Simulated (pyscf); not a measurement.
**Concerted two-bond exchange: HO–SiH₂–O–SiH₂–OH (SMILES O[SiH2]O[SiH2]O) → HO–SiH₂–O–SiH₂–OH (SMILES O[SiH2]O[SiH2]O)**

Gas phase, singlet surface, charge 0. Bonds broken: O1–H7, Si2–H6. Bonds formed: O1–H6, Si2–H7. Structures and frequencies: ωB97X-D3(BJ)/def2-SVP in PySCF.

Transition state (Å):

```xyz
11

O      1.0908     1.0464     0.5951
Si     0.6768     0.2959    -0.7378
O     -0.8426    -0.1663    -1.0451
Si    -2.2461     0.1217    -0.1325
O     -1.8214     0.3939     1.4375
H      0.5869     2.1172    -0.4700
H      1.2329    -0.5099     0.7958
H      1.5545    -0.0573    -1.8704
H     -2.9128     1.2817    -0.7742
H     -3.0789    -1.0977    -0.1792
H     -1.0579     0.9594     1.6131
```

One imaginary mode, 1905i cm⁻¹; descent along it reached the two sides named.

| bond | change | reactant side (Å) | saddle | product side |
|---|---|---|---|---|
| O1–H7 | breaks | 0.964 | 1.576 | 2.529 |
| Si2–H6 | breaks | 1.481 | 1.843 | 2.285 |
| O1–H6 | forms | 2.520 | 1.592 | 0.963 |
| Si2–H7 | forms | 2.276 | 1.819 | 1.480 |

Electronic energies relative to the reactant's lowest minimum found (kcal/mol):

```tsv
level	barrier	reaction energy	reverse barrier
ωB97X-D3(BJ)/def2-TZVP	135.9	0.0	135.9
PBE/def2-TZVP	114.7	0.0	114.7
r²SCAN/def2-TZVP	122.8	0.0	122.8
B3LYP-D3(BJ)/def2-TZVP	125.9	0.0	125.9
PBE0-D3(BJ)/def2-TZVP	128.2	0.0	128.2
M06-2X/def2-TZVP	135.3	0.0	135.3
ωB97M-D3(BJ)/def2-TZVP	131.4	0.0	131.4
HF/def2-TZVP	159.4	0.0	159.4
```

With ωB97M-D3(BJ)/def2-TZVP energies and thermal terms (ideal gas, 1 atm, RRHO with modes under 100 cm⁻¹ raised to 100, one conformer, R ln 2 for chiral ones without a mode under 150 cm⁻¹), in kcal/mol:

```json
[
 {"T (K)": "298", "ΔH‡": "125.2", "ΔG‡": "125.3", "ΔH": "0.0", "ΔG": "0.0"},
 {"T (K)": "600", "ΔH‡": "125.2", "ΔG‡": "125.5", "ΔH": "0.0", "ΔG": "0.0"},
 {"T (K)": "900", "ΔH‡": "125.3", "ΔG‡": "125.6", "ΔH": "0.0", "ΔG": "0.0"},
 {"T (K)": "1200", "ΔH‡": "125.3", "ΔG‡": "125.7", "ΔH": "0.0", "ΔG": "0.0"}
]
```

The same reactants have a lower exit, to cyclic H₄O₂Si₂ (SMILES O1[SiH2]O[SiH2]1) + H₂O (barrier +41.9 kcal/mol at ωB97M-D3(BJ)/def2-TZVP, against +131.4 kcal/mol here). Another saddle between the same species, by other bonds, lies lower (68.7 kcal/mol against 131.4 kcal/mol at ωB97M-D3(BJ)/def2-TZVP). A restricted solution here is unstable towards spin polarisation, so biradical character is likely and single-reference numbers are less safe.
